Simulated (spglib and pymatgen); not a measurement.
**Rb$_{2}$Li$_{14}$Pb$_{3}$O$_{14}$ structure problem**

```cif
data_Li28O28Pb6Rb4
_chemical_formula_sum 'Rb4 Li28 Pb6 O28'
_space_group_name_H-M_alt 'Immm'
_space_group_IT_number 71
_space_group_name_Hall '-I 2 2'
_cell_length_a 7.38409
_cell_length_b 8.09904
_cell_length_c 13.04770
_cell_angle_alpha 90.000
_cell_angle_beta 90.000
_cell_angle_gamma 90.000
loop_
_atom_site_label
_atom_site_type_symbol
_atom_site_symmetry_multiplicity
_atom_site_Wyckoff_symbol
_atom_site_fract_x
_atom_site_fract_y
_atom_site_fract_z
_atom_site_occupancy
Rb1 Rb 4 f 0.23460 0.50000 0.00000 1
Li1 Li 4 h 0.50000 0.15800 0.00000 1
Li2 Li 8 l 0.00000 0.35440 0.23040 1
Li3 Li 16 o 0.27170 0.15640 0.13490 1
Pb1 Pb 4 i 0.00000 0.00000 0.27160 1
Pb2 Pb 2 a 0.00000 0.00000 0.00000 1
O1 O 8 m 0.29170 0.00000 0.25090 1
O2 O 4 e 0.29490 0.00000 0.00000 1
O3 O 8 l 0.00000 0.18670 0.12710 1
O4 O 8 l 0.00000 0.21810 0.37070 1
```

Q: Compute the powder pattern for Fe Kα radiation (λ = 1.93735 Å).

A: Simulated powder pattern, Fe Kα, λ = 1.93735 Å (kinematic, ideal powder, no thermal factors, no anomalous dispersion; the 30 strongest lines at most, above 1 %, up to 2θ = 90°):

```json
[
 {"2θ (°)": "17.34", "I/Imax (%)": "8.5", "hkl": "(101)"},
 {"2θ (°)": "20.45", "I/Imax (%)": "100", "hkl": "(110)"},
 {"2θ (°)": "26.76", "I/Imax (%)": "12", "hkl": "(112)"},
 {"2θ (°)": "27.68", "I/Imax (%)": "41", "hkl": "(020)"},
 {"2θ (°)": "29.96", "I/Imax (%)": "16", "hkl": "(103)"},
 {"2θ (°)": "30.42", "I/Imax (%)": "13", "hkl": "(200)"},
 {"2θ (°)": "34.55", "I/Imax (%)": "20", "hkl": "(004)"},
 {"2θ (°)": "34.64", "I/Imax (%)": "14", "hkl": "(211)"},
 {"2θ (°)": "35.09", "I/Imax (%)": "9.4", "hkl": "(202)"},
 {"2θ (°)": "40.48", "I/Imax (%)": "23", "hkl": "(114)"},
 {"2θ (°)": "41.24", "I/Imax (%)": "14", "hkl": "(123)"},
 {"2θ (°)": "42.73", "I/Imax (%)": "27", "hkl": "(213)"},
 {"2θ (°)": "44.83", "I/Imax (%)": "38", "hkl": "(024)"},
 {"2θ (°)": "44.92", "I/Imax (%)": "11", "hkl": "(130)"},
 {"2θ (°)": "45.27", "I/Imax (%)": "8.9", "hkl": "(222)"},
 {"2θ (°)": "48.58", "I/Imax (%)": "20", "hkl": "(310)"},
 {"2θ (°)": "55.14", "I/Imax (%)": "7.1", "hkl": "(224)"},
 {"2θ (°)": "57.16", "I/Imax (%)": "8.1", "hkl": "(040)"},
 {"2θ (°)": "57.88", "I/Imax (%)": "16", "hkl": "(134)"},
 {"2θ (°)": "59.63", "I/Imax (%)": "8.7", "hkl": "(233)"},
 {"2θ (°)": "60.97", "I/Imax (%)": "13", "hkl": "(314)"},
 {"2θ (°)": "63.30", "I/Imax (%)": "8.1", "hkl": "(400)"},
 {"2θ (°)": "64.36", "I/Imax (%)": "6.7", "hkl": "(330)"},
 {"2θ (°)": "68.54", "I/Imax (%)": "7.9", "hkl": "(044)"},
 {"2θ (°)": "70.44", "I/Imax (%)": "6.0", "hkl": "(420)"},
 {"2θ (°)": "71.88", "I/Imax (%)": "7.5", "hkl": "(127)"},
 {"2θ (°)": "72.93", "I/Imax (%)": "10", "hkl": "(217)"},
 {"2θ (°)": "75.15", "I/Imax (%)": "13", "hkl": "(334)"},
 {"2θ (°)": "80.88", "I/Imax (%)": "12", "hkl": "(424)"},
 {"2θ (°)": "86.29", "I/Imax (%)": "7.1", "hkl": "(237)"}
]
```

Coordinates from mp-504810 of the Materials Project (computed, not measured). By spglib and pymatgen, symprec 0.01 Å.
